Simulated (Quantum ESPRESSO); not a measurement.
**Sensitivity of a calculation on ZnO (P6_3mc, 8 atoms in the cell) to its settings**

```
CELL_PARAMETERS angstrom
      3.14997     0.00000     0.00000
     -1.57499     2.72796     0.00000
      0.00000     0.00000    10.31220
ATOMIC_POSITIONS crystal
  Zn 0.00000 0.00000 0.00000
  Zn 0.00000 0.00000 0.50000
  Zn 0.66667 0.33333 0.75018
  Zn 0.33333 0.66667 0.25018
  O  0.00000 0.00000 0.81216
  O  0.00000 0.00000 0.31216
  O  0.66667 0.33333 0.56329
  O  0.33333 0.66667 0.06329
```

Base run A: PBE, PSlibrary PAW (PBE) pseudopotentials in Quantum ESPRESSO, self-consistent single point.

Its settings: ecutwfc = 55 Ry; ecutrho = 330 Ry; occupations = smearing; smearing = gaussian; degauss = 0.0073499 Ry; potentials = {Zn: Zn.pbe-dn-kjpaw_psl.1.0.0.UPF, O: O.pbe-n-kjpaw_psl.0.1.UPF}; K_POINTS = automatic 8 8 2 0 0 0; conv_thr = 1e-10 Ry.

The starting cell was generated: these elements placed on a structure prototype, without a prior relaxation; it need not be a known phase or ordering of this composition. Its lattice was rescaled by a random factor within 2.5 % of one. In the base run, with a pressure of about 16 GPa the cell is away from its equilibrium volume at this level.

ΔF is the free energy per atom less that of run A. A dash stands where there is no value to compare (another energy zero or no entropy term, no result, no spin, no clean gap, or a mesh too coarse for one). Absolute energies have different zeros for different potentials, functionals, Hubbard and dispersion terms and are not compared across them.

Runs G sample the zone with one or two k-points, far too few for so small a cell.

Runs:
- B: vdw_corr: default → grimme-d3; dftd3_version: default → 4; dftd3_threebody: default → true [PBE-D3(BJ) with three-body term]
- C: smearing: gaussian → methfessel-paxton; degauss: 0.0073499 Ry → 0.02205 Ry
- D: conv_thr: 1e-10 Ry → 7.3e-08 Ry
- E: input_dft: default → vdw-df2 [vdW-DF2]
- F: nosym: default → true
- G: K_POINTS: automatic 8 8 2 0 0 0 → gamma
- H: occupations: smearing → tetrahedra_opt; smearing: gaussian → default; degauss: 0.0073499 Ry → default
- I: mixing_beta: default → 0.2; mixing_mode: default → local-TF
- J: conv_thr: 1e-10 Ry → 1e-05 Ry

```
run  ΔF (meV/atom)  pressure (GPa)  largest force (eV/Å)  gap on the mesh (eV)  k-points
---  -------------  --------------  --------------------  --------------------  --------
A             0.00           16.07                 0.099                 0.805        20
B                –           13.08                 0.100                 0.805        20
C             1.46           16.11                 0.099                 0.805        20
D             0.00           16.04                 0.099                 0.805        20
E                –           25.41                 0.121                 0.919        20
F             0.00           16.07                 0.099                 0.805        68
G           2495.5           51.26                 2.846                     –         1
H             0.00           16.07                 0.099                 0.805        20
I             0.00           16.07                 0.099                 0.805        20
J             0.00           15.19                 0.100                 0.802        20
```

Run C against A: The free energy rises by 1.5 meV/atom, the pressure moves little (16.07 to 16.11 GPa), the largest force stays at 0.099 eV/Å and the gap on the mesh stays at 0.805 eV.

Run E against A: The pressure goes from 16.07 to 25.41 GPa, the largest force goes from 0.099 to 0.121 eV/Å and the gap on the mesh goes from 0.805 to 0.919 eV.
